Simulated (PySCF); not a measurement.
Gas-phase reaction: 2 Sb(CH3)3 ⇌ Sb2 + 4 CH4 + C2H2 (acetylene)

Method: PySCF energies (xtb for GFN2) plus ideal-gas RRHO corrections (1 bar). † marks an energy on the PBE0/def2-TZVP geometry and frequencies; other levels use their own. MP2 freezes the core. All species are closed-shell singlets. Sb: scalar-relativistic def2 core potential, no spin-orbit coupling. MP2 isn't extrapolated to the basis-set limit; its ΔH°(298 K) is 47.0 kJ in def2-SVP and 133.2 kJ in def2-TZVPP. The harmonic model lacks anharmonicity and excited electronic states, which grow with temperature; levels with a mode under 35 cm⁻¹ are left out. Soft modes under 120 cm⁻¹ make the harmonic entropy rough for Sb(CH3)3.

ΔH° and ΔS° at 298 K: GFN2-xTB 59 kJ, 476 J/K; M06-2X/def2-TZVP† 192 kJ, 485 J/K; MP2/def2-SVP† 47 kJ, 485 J/K.

With the heat capacities included, give log10 K (1 bar) at 500, 1000, 1400, 1800, 2500 K from GFN2-xTB, M06-2X/def2-TZVP†, MP2/def2-SVP†.


```
T (K)  GFN2-xTB  M06-2X/def2-TZVP†  MP2/def2-SVP†
-----  --------  -----------------  -------------
500        18.5                5.1           20.3
1000       20.7               14.2           21.8
1400       20.8               16.4           21.8
1800       20.7               17.4           21.6
2500       20.3               18.1           21.2
```
